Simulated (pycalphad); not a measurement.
All values are pycalphad results on the COST 507 light-alloy database (1999) (1 atm), not direct measurements. The database dates from 1999; later assessments differ in places, in temperatures and in the compounds included. Amounts are mole fractions of atoms.

Question: Compare equilibrium and Scheil-Gulliver solidification of Al-11.75Sn-0.36Zn (at.%).

Answer: Both start at the liquidus, 883 K. In full equilibrium the last liquid goes at 499 K (range 384 K), and at 460 K the alloy holds fcc + bct (Sn). With no diffusion in the solid (Scheil-Gulliver, steps of 2 K) the liquid lasts to an invariant point at 471 K (range 412 K), where the last 0.01 of it freezes; the solid then holds fcc 0.88, bct (Sn) 0.12, hcp (Zn) under 0.01.

| last step ahead of the change, T (K) | liquid left there | liquid composition there (at.%) | solids forming below it |
|---|---|---|---|
| 883 | 1.00 | 11.8 Sn, 0.36 Zn | fcc |
| 499 | 0.12 | 96.5 Sn, 1.6 Zn | bct (Sn) + fcc |
| 471 | 0.01 | 85.4 Sn, 13.4 Zn | bct (Sn) + fcc + hcp (Zn) |
Solids once formed stay as they are in this model, so peritectic reactions do not proceed; the changes are located to one step.
